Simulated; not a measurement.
**Stack of Hf2NS2 MXene under Zr2CCl2 MXene, shifted by two thirds of the diagonal in a perpendicular field**

Aim: how the stack of Hf2NS2 MXene under Zr2CCl2 MXene, shifted by two thirds of the diagonal screens a field along its normal, and what the field does to its bands. A positive field points along +c.

Method: plane-wave DFT, PBEsol-D3(BJ), built-in PAW.

## 1. The structure

The cell holds 10 atoms: 2 S, 2 Hf, 1 N, 2 Cl, 2 Zr and 1 C. Cell: a = 3.253 Å, b = 3.253 Å, c = 61.831 Å, α = 90.0°, β = 90.0°, γ = 120.0°. Regions: layer 1: Hf2NS2 MXene, 5 atoms (2 S, 2 Hf and 1 N); layer 2: Zr2CCl2 MXene, 5 atoms (2 Cl, 2 Zr and 1 C). Vacuum lies along c.

## 2. Relaxation

The starting cell is a guess, so the in-plane lattice and the atoms are relaxed first, with the slab cut off from its images along the normal.

input.yaml

```yaml
crystal:
  lattice:
    - [3.25325, 0.0, 0.0]
    - [-1.626625, 2.8173971449, 0.0]
    - [0.0, 0.0, 61.8312879624]
  atoms:
    - { symbol: S, position: [0.3333333333, 0.6666666667, 0.375214568] }
    - { symbol: Hf, position: [0.6666666667, 0.3333333333, 0.405210465], spin: 1.0 }
    - { symbol: "N", position: [0.0, 0.0, 0.4257427848] }
    - { symbol: Hf, position: [0.3333333333, 0.6666666667, 0.4462751046], spin: 1.0 }
    - { symbol: S, position: [0.6666666667, 0.3333333333, 0.4762710016] }
    - { symbol: Cl, position: [0.0, 0.0, 0.5255987789] }
    - { symbol: Zr, position: [0.3333333333, 0.6666666667, 0.5542035119] }
    - { symbol: C, position: [0.6666666667, 0.3333333333, 0.5751921055] }
    - { symbol: Zr, position: [0.0, 0.0, 0.596180699] }
    - { symbol: Cl, position: [0.3333333333, 0.6666666667, 0.624785432] }
  periodic: [true, true, false]
magnetization:
  spin_polarized: true
kpoints:
  mp_grid: { grid: [12, 12, 1] }
hamiltonian:
  xc: pbesol
  dispersion: d3bj
scf:
  occupations: { method: fermi_dirac, width: 0.05 }
  convergence: { dr2_threshold: 1.0e-09 }
relax:
  f_tol: 0.004
  max_steps: 90
  cell: {}
output:
  write_potential: true
  write_density: true
  volumetric_format: npy
```

Run with:

```
$ dft run input.yaml --threads 4 --pin off --max-ram 12288MiB --backend cpu --events-out ev --progress --plain --runs-dir out
```

Numbers of over 12 decimals in the logs are rounded to 6 here.

What it wrote:

```text
Warning: relax.cell: scf.convergence.dr2_threshold = 1e-9 eV is looser than the 1.54619152734e-10 eV advised for a relaxation that steers and ends on the stress (1e-10 eV for each atom of the cell: 10, times the square of relax.cell.stress_2d_tol = 0.05 N/m over 25.4 Å (the atoms' height at the walk's start and 5 Å past either face), 1.966e-2 GPa, over a crystal's default 0.05). What an SCF threshold leaves in a stress goes as its square root, and in the free energy as the threshold itself, and one threshold admits the most on a small cell: [figures from the program's tests cut] Set scf.convergence.dr2_threshold to 1.54619152734e-10 eV or tighter. [rest of the remark cut]
Engine: dft, aarch64-unknown-linux-gnu
Pseudopotentials: kind: paw
Pseudopotential: S, paw, valence charge 6, recommended cutoff 420 eV (normal), S.paw
Pseudopotential: Hf, paw, valence charge 26, recommended cutoff 420 eV (normal), Hf.paw
Pseudopotential: N, paw, valence charge 5, recommended cutoff 420 eV (normal), N.paw
Pseudopotential: Cl, paw, valence charge 7, recommended cutoff 420 eV (normal), Cl.paw
Pseudopotential: Zr, paw, valence charge 12, recommended cutoff 420 eV (normal), Zr.paw
Pseudopotential: C, paw, valence charge 4, recommended cutoff 420 eV (normal), C.paw
Functional definition: PBEsol
  exchange = pbesol_x
  correlation = pbesol_c
Crystal: 10 atoms, lattice volume = 566.727 Å³
Basis set: ecut = 420 eV, 11295 PW (Γ), exchange–correlation on 48×48×864 points (8 copies of the dense FFT grid, shifted against one another)
Bands: 68, of which v1, the nominal top of the filled ones, is band 56 counted from 1 (55 counted from 0)
Symmetry: 6 space group operations
Space group: P3m1 (ITA 156), of the structure as read, at distance tolerance 8.3e-5 Å
Magnetic group: BNS 156.49 (UNI 1279), of the structure as read, at distance tolerance 8.3e-5 Å
k-points: 19 of 144 (time reversal used)
Non-local potential: S, projectors of the file, l = 0: 2, l = 1: 2, l = 2: 2
Non-local potential: Hf, projectors of the file, l = 0: 3, l = 1: 2, l = 2: 2, l = 3: 3
Non-local potential: N, projectors of the file, l = 0: 2, l = 1: 2, l = 2: 1
Non-local potential: Cl, projectors of the file, l = 0: 2, l = 1: 2, l = 2: 2
Non-local potential: Zr, projectors of the file, l = 0: 3, l = 1: 2, l = 2: 2, l = 3: 2
Non-local potential: C, projectors of the file, l = 0: 2, l = 1: 2, l = 2: 1
PAW form: soft (Blöchl's): semilocal exchange-correlation on the pseudo side does not see the compensation charge
PAW frozen core: S, regenerated for the run's functional, and the local potential with it (the file was generated under x = pbe(κ = 0.804, μ = 0.219515), c = pbe(β = 0.066725))
PAW frozen core: Hf, regenerated for the run's functional, and the local potential with it (the file was generated under x = pbe(κ = 0.804, μ = 0.219515), c = pbe(β = 0.066725))
PAW frozen core: N, regenerated for the run's functional, and the local potential with it (the file was generated under x = pbe(κ = 0.804, μ = 0.219515), c = pbe(β = 0.066725))
PAW frozen core: Cl, regenerated for the run's functional, and the local potential with it (the file was generated under x = pbe(κ = 0.804, μ = 0.219515), c = pbe(β = 0.066725))
PAW frozen core: Zr, regenerated for the run's functional, and the local potential with it (the file was generated under x = pbe(κ = 0.804, μ = 0.219515), c = pbe(β = 0.066725))
PAW frozen core: C, regenerated for the run's functional, and the local potential with it (the file was generated under x = pbe(κ = 0.804, μ = 0.219515), c = pbe(β = 0.066725))
PAW one-centre angular grid: S, 110 points (default); XC on 64 Gauss nodes
PAW one-centre angular grid: Hf, 590 points (default); XC on 64 Gauss nodes
PAW one-centre angular grid: N, 110 points (default); XC on 64 Gauss nodes
PAW one-centre angular grid: Cl, 110 points (default); XC on 64 Gauss nodes
PAW one-centre angular grid: Zr, 590 points (default); XC on 64 Gauss nodes
PAW one-centre angular grid: C, 110 points (default); XC on 64 Gauss nodes
Starting moments: Σ|m| = 2 μB on 2 of 10 sites
Initial wavefunctions: pseudopotential atomic-orbital guess
Functional: x = pbesol(κ = 0.804, μ = 0.123457), c = pbesol(β = 0.046)
SCF iter   1: F=—  HF=-43994.225146 eV  |F-HF|=—  |Δ(HF+E_count)|=         —  Δρ=2.49e-2 (↑2.49e-2 ↓2.38e-2)  dr2=3.64e1  dr2_m=1.48e-1  M=0.488 μB ∫|m|=0.648 μB  β_m=0.30  ethr=3.10e-3  ⟨swp⟩=12.2  Hψ=16607  notcnv=0  defer=26
Mixer restart at iter 1: flushing history
preconditioner: auto → LDOS  [metal: Δε(μ)=0.027 eV  Ē_g=10.902 eV  σ=0.050 eV  W_gap=0.14  n_scr=40 (ndim 8)  ℏωp=13.9 eV  f_vac=0.695  D(μ)=2.94/eV (n_scr^D=18)]
spin=Collinear: LDOS preconditioning applied to the charge; magnetization (m = ρ↑ − ρ↓) channel mixes plain (no charge-response kernel on spin).
SCF iter   2: F=—  HF=-43988.440114 eV  |F-HF|=—  |Δ(HF+E_count)|=    5.79e0  Δρ=1.07e-2 (↑1.07e-2 ↓8.92e-3)  dr2=5.57e0  dr2_m=8.43e-2  M=0.367 μB ∫|m|=0.559 μB  β_m=0.37  ethr=3.10e-3  ⟨swp⟩=4.2  Hψ=6463  notcnv=0  defer=128
SCF iter   3: F=—  HF=-43987.725650 eV  |F-HF|=—  |Δ(HF+E_count)|=   7.14e-1  Δρ=5.75e-3 (↑5.75e-3 ↓4.69e-3)  dr2=6.71e-1  dr2_m=2.96e-2  M=0.251 μB ∫|m|=0.415 μB  β_m=0.59  ethr=3.10e-3  ⟨swp⟩=3.4  Hψ=4912  notcnv=0  defer=131
SCF iter   4: F=—  HF=-43987.772210 eV  |F-HF|=—  |Δ(HF+E_count)|=   4.66e-2  Δρ=1.48e-3 (↑1.48e-3 ↓1.32e-3)  dr2=3.12e-2  dr2_m=3.18e-3  M=0.103 μB ∫|m|=0.187 μB  β_m=0.64  ethr=6.04e-4  ⟨swp⟩=3.1  Hψ=5461  notcnv=0  defer=131
SCF iter   5: F=—  HF=-43987.781860 eV  |F-HF|=—  |Δ(HF+E_count)|=         —  Δρ=8.11e-4 (↑8.11e-4 ↓6.77e-4)  dr2=6.21e-3  dr2_m=1.93e-3  M=0.035 μB ∫|m|=0.091 μB  β_m=0.64  ethr=2.81e-5  ⟨swp⟩=3.7  Hψ=6821  notcnv=0  defer=131
SCF iter   6: F=—  HF=-43987.783453 eV  |F-HF|=—  |Δ(HF+E_count)|=   1.59e-3  Δρ=3.14e-4 (↑3.09e-4 ↓3.14e-4)  dr2=9.64e-4  dr2_m=4.17e-4  M=0.016 μB ∫|m|=0.047 μB  β_m=0.70  ethr=5.59e-6  ⟨swp⟩=2.7  Hψ=5273  notcnv=0  defer=131
SCF iter   7: F=—  HF=-43987.784057 eV  |F-HF|=—  |Δ(HF+E_count)|=   6.04e-4  Δρ=1.61e-4 (↑1.61e-4 ↓1.41e-4)  dr2=1.50e-4  dr2_m=8.36e-5  M=0.006 μB ∫|m|=0.021 μB  β_m=0.62  ethr=8.68e-7  ⟨swp⟩=3.3  Hψ=6181  notcnv=0  defer=131
SCF iter   8: F=—  HF=-43987.784035 eV  |F-HF|=—  |Δ(HF+E_count)|=   2.18e-5  Δρ=6.25e-5 (↑6.22e-5 ↓6.25e-5)  dr2=1.05e-5  dr2_m=1.79e-5  M=0.002 μB ∫|m|=0.010 μB  β_m=0.73  ethr=1.35e-7  ⟨swp⟩=3.4  Hψ=6337  notcnv=0  defer=131
[...]
relax step  11: F+E_penalty+E_count = -43988.94178512 eV  Δ(F+E_penalty+E_count) = +9.785e-6 eV  max|allowed force component| = 6.564e-4 eV/Å  Δτ_max = 0.0002 Å  P = +0.000 N/m  Ω = 602.232 Å³  energy of the carried Pulay correction = -6.978e-5 eV  fix = [c, alpha, beta]  reactions: c +0.000 N/m  (8 SCF iters, accepted)
iter 1 solved again at ethr=2.36e-7 eV; its pass at ethr=3.10e-3 eV (dr2=2.61e-4 eV) is discarded
SCF iter   1: F=—  HF=-43988.941801 eV  |F-HF|=—  |Δ(HF+E_count)|=         —  Δρ=1.68e-6 (↑1.68e-6 ↓1.68e-6)  dr2=1.93e-8  dr2_m=3.08e-13  M=-0.000 μB ∫|m|=0.000 μB  β_m=0.65  ethr=2.36e-7  ⟨swp⟩=7.0  Hψ=30148  notcnv=0
eigensolver tolerance schedule: the retry pair's looser diagonalisation over-reported the residual by 13526.97 of it (diagonalisation noise at an unbounded share of the residual, at the tolerance the schedule requests for it); recorded, not acted on — ethr = c·dr2/N_el stays at c = 1.0e-1
spin=Collinear: LDOS preconditioning applied to the charge; magnetization (m = ρ↑ − ρ↓) channel mixes plain (no charge-response kernel on spin).
SCF iter   2: F=—  HF=-43988.941850 eV  |F-HF|=—  |Δ(HF+E_count)|=   4.91e-5  Δρ=8.45e-7 (↑8.45e-7 ↓8.42e-7)  dr2=1.90e-8  dr2_m=8.74e-14  M=-0.000 μB ∫|m|=0.000 μB  β_m=0.32  ethr=1.74e-11  ⟨swp⟩=6.8  Hψ=12522  notcnv=0
SCF iter   3: F=—  HF=-43988.941845 eV  |F-HF|=—  |Δ(HF+E_count)|=   4.21e-6  Δρ=7.32e-7 (↑7.32e-7 ↓7.30e-7)  dr2=3.43e-9  dr2_m=1.03e-13  M=-0.000 μB ∫|m|=0.000 μB  β_m=0.66  ethr=1.72e-11  ⟨swp⟩=3.3  Hψ=4902  notcnv=0
SCF iter   4: F=-43988.941861 eV  HF=-43988.941857 eV  |F-HF|=3.43e-6  |Δ(HF+E_count)|=   1.17e-5  Δρ=2.42e-7 (↑2.42e-7 ↓2.42e-7)  dr2=3.44e-10  dr2_m=2.17e-14  M=-0.000 μB ∫|m|=0.000 μB  ethr=1.00e-12  ⟨swp⟩=16.3  Hψ=26675  notcnv=0
the starting moments were not kept: the SCF closed with an absolute magnetisation of 3.3e-7 μB, where they sum to 2 μB in size (2 sites). That is at most 0.1 of that sum. Measured as dr2_m measures the in/out step, that magnetisation stands 6.8e-15 eV from none, at or under the dr2_threshold of 1.0e-9 eV: it is no larger than a step whose dr2_m would equal this threshold.
SCF 12 converged in 4 iterations: F = -43988.941861 eV  dr2 = 3.44e-10
relax step  12: F+E_penalty+E_count = -43988.94186052 eV  Δ(F+E_penalty+E_count) = -7.540e-5 eV  max|allowed force component| = 6.569e-4 eV/Å  Δτ_max = 0.0000 Å  P = +0.001 N/m  Ω = 602.232 Å³  fix = [c, alpha, beta]  reactions: c +0.000 N/m  stress off target by 7.29e-4 N/m on what of the cell is left free  SCF on the basis re-selected at this cell (its energy is not comparable with the rows above)  (4 SCF iters)
basis re-selected at this cell: Δ(F+E_penalty+E_count) = -7.540e-5 eV, ΔP = +0.000 N/m vs the last step (what re-selecting the basis moved, of the pressure what is left beyond the Pulay correction that the steps carried, after the strain that the cell walked since its last selection, with what the two solves' SCF thresholds leave and, on support functions, any second-order correction that the steps lacked; it is no m [...]
WARN: The output density's exchange-correlation potential varies sharply where the density is thin. Do not read a vacuum level from v_tot or v_xc, or from such a field of the output density. On a cell that repeats whose density bears no net charge and no dipole along the vacuum's axis use v_es (v_loc + v_h of the components); under efield.dipole_correction with no amplitude use v_es + v_field, which holds any externa [...]
SCF converged after 4 iterations
Magnetization: -0.0000 μB (55.5000 up, 55.5000 down)
Absolute magnetization: 0.0000 μB (∫|ρ↑−ρ↓|, with the PAW one-centre terms)
Spin contamination: 0.0000 ħ² per cell (⟨S²⟩ above its minimum at these occupations)
Per-site moments (μB) at R_I (Å): [(6.79927603160854e-9, 1.024605), (-2.906415020463593e-8, 0.952436), (4.999868272853755e-8, 0.950721), (-3.0491780828884706e-8, 0.950721), (8.77150889176184e-9, 1.025011), (-1.736120449974167e-9, 1.075292), (7.350068759433036e-9, 0.941292), (-1.4334697556461564e-8, 0.939515), (5.610229372729546e-9, 0.939515), (-1.286340204836731e-9, 1.084548)]
Free energy (F): -43988.941861 eV
Harris-Foulkes:  -43988.941857 eV  (|F-HF|=3.43e-6)
Internal energy: -43988.915639 eV  (E = F + TS)
E sigma→0 (E₀):  -43988.928750 eV
Entropy (-TS):   -0.026222 eV (-2.622 meV/atom)
Fermi energy:    -4.954838 eV
--- Per-component energies (eV) ---
  E_band       = -2355.680975
  E_kinetic    = 2279.645263
  E_local      = -1202873.688144  (includes V_loc(G=0)·N_el)
  E_nonlocal   = -2127.644593
  E_hartree    = 599596.818939
  E_xc         = -1435.500565
  E_vxc        = -1475.906409  (∫ρ·V_xc dr)
  E_paw        = -22083.033899  (= ΣΔE_a)
  E_vpaw       = 2648.269277  (= ΣTr[D̂ρ^β])
  E_aug_tail   = 0.000332  (compensation charges beyond the density's cutoff)
  E_ewald      = 582654.347489
  E_disp       = -3.024048  (pairwise vdW)
  E_core_change = 3.163586  (= ΣΔE_core)
  E_smearing   = -0.026222  (= −TS)
  E_closure    = 0.000000  (closes the sum)
  Σ components = -43988.941861   (vs F -43988.941861, Δ=0.00e0)
--- Forces (eV/Å), atoms counted from 1 ---
  atom   1  S      0.00000000    -0.00000000     0.00005046
  atom   2  Hf     0.00000000     0.00000000     0.00001920
  atom   3  N      0.00000000     0.00000000     0.00000261
  atom   4  Hf     0.00000000    -0.00000000    -0.00009896
  atom   5  S      0.00000000     0.00000000     0.00006497
  atom   6  Cl     0.00000000    -0.00000000    -0.00003846
  atom   7  Zr     0.00000000     0.00000000     0.00039174
  atom   8  C      0.00000000     0.00000000    -0.00005615
  atom   9  Zr    -0.00000000    -0.00000000    -0.00065685
  atom  10  Cl     0.00000000     0.00000000     0.00032228
  max |Σ_I F_I| component: 8.34e-7 eV/Å
--- 2D stress c σ (N/m, compression-positive) ---
        0.000729       0.000000       0.000000
        0.000000       0.000729      -0.000000
        0.000000      -0.000000       0.000000
  P = ½ c Tr σ = 0.0007 N/m
--- Band table (eV; the first three rows and the last of 38) ---
  k-point 0 ↑: bands = [... 52 lower, -5.6171, -5.6171, -4.8366, -4.8366, -4.5458, -4.3313, -4.3313, -3.9587, ... 8 higher]
  k-point 1 ↑: bands = [... 52 lower, -6.2748, -5.9133, -5.0632, -4.6738, -4.4861, -4.4285, -3.9973, -3.7417, ... 8 higher]
  k-point 2 ↑: bands = [... 52 lower, -6.5389, -6.3041, -5.6239, -5.0188, -4.2379, -4.1912, -3.4567, -3.3347, ... 8 higher]
  k-point 18 ↓: bands = [... 52 lower, -7.9535, -7.8121, -4.3072, -3.8217, -3.7897, -3.4534, -3.4211, -2.7984, ... 8 higher]
  the weakly bound empty levels are not read free of the cell's end (no_gap_told)
--- Relaxed structure (10 steps of the walk, 10 accepted, 2 SCFs on fresh bases) ---
  F+E_penalty+E_count = -43988.94186052 eV   max|allowed force component| = 6.569e-4 eV/Å   (the final SCF, on the basis selected at the relaxed cell)
  cell:  # Å, volume = 602.2322 Å³
    - [3.353610, 3.714058269748161e-18, 0]
    - [-1.676805, 2.904311, 0]
    - [0, 0, 61.8312879624]
  atoms:
    - { symbol: S, position: [0.333333, 0.666667, 0.386393] }
    - { symbol: Hf, position: [0.666667, 0.333333, 0.411557] }
    - { symbol: N, position: [-9.210144940634206e-18, -1.3877787807814478e-17, 0.431901] }
    - { symbol: Hf, position: [0.333333, 0.666667, 0.452121] }
    - { symbol: S, position: [0.666667, 0.333333, 0.477310] }
    - { symbol: Cl, position: [-3.1349430855841e-17, -1.3877787807814333e-17, 0.521265] }
    - { symbol: Zr, position: [0.333333, 0.666667, 0.549493] }
    - { symbol: C, position: [0.666667, 0.333333, 0.569023] }
    - { symbol: Zr, position: [-3.8576836459960266e-17, -1.3877787807813936e-17, 0.588422] }
    - { symbol: Cl, position: [0.333333, 0.666667, 0.617189] }
```

Elapsed: 13 min, on 4 threads of Arm Neoverse V1, shared host; peak memory 2.1 GiB; 50 min of CPU time.

The steps of the relaxation:

```tsv
step	energy less that of the first step (eV)	largest force component (eV/Å)	volume (Å³)
1	0.0000	2.6960	566.73
2	-0.8468	0.6664	573.80
3	-0.9923	1.0996	604.03
4	-1.1038	0.1409	600.61
5	-1.1430	0.1297	600.45
6	-1.1475	0.0971	601.87
7	-1.1481	0.0041	601.85
8	-1.1481	0.0029	601.86
9*	-1.1578	0.0040	601.86
10	-1.1577	0.0047	602.17
11	-1.1577	0.0007	602.23
12*	-1.1578	0.0007	602.23
```

Relaxation steps marked * repeat the geometry before them on a plane-wave basis chosen anew for their cell, so energy and pressure can jump there.

The run keeps the 6 symmetry operations that it works with, so distortions that break them were not tested.

```tsv
cell as run	before	after	change
a (Å)	3.253	3.354	+3.1 %
b (Å)	3.253	3.354	+3.1 %
```

The atoms that moved most (Å, along periodic axes as changes of fractional coordinates times the final cell, across vacuum about the mean position):

```tsv
atom	dx	dy	dz	length
S1	0.000	0.000	0.691	0.691
Zr9	0.000	0.000	-0.480	0.480
Cl10	0.000	0.000	-0.470	0.470
Hf2	0.000	0.000	0.392	0.392
C8	0.000	0.000	-0.381	0.381
N3	0.000	0.000	0.381	0.381
Hf4	0.000	0.000	0.361	0.361
Zr7	0.000	0.000	-0.291	0.291
```

Numbers from this step:

```
energy at zero smearing : -43988.9287 eV
```

The lattice constant a goes from 3.253 to 3.354 Å.

(Part 1 of 3 ends here.)

[Logs are printed without paths, hosts, clocks, repeated set-up lines and the standing remarks that a program may print on its own settings, such as how far it seeks lower states.]

[Hosts, paths, dates, database ids (printed as entryN), source tags and the programs' standing remarks are cut or masked in the printed files.]

[Maps of the electrostatic potential energy from the program leave out the sawtooth potential of an applied field or a dipole correction, so their vacuum need not be flat; planar profiles and work functions include it.]
